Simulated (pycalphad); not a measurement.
Source of the numbers: pycalphad with the COST 507 light-alloy database (1999); pressure 1 atm. The data set is of 1999 and partly superseded.

Al-1.82Ce (at.%): equilibrium cooling sequence

```csv
T (K),phases above,phases below
915.5,liquid,fcc + liquid
897.0,fcc + liquid,AL11_CEND3L + fcc
```

Changes were sought between steps of 25 K, so a narrower field can be missed.

Database names, with the compositions (at.%) that they take in these runs: AL11_CEND3L: Al 79 Ce 21.
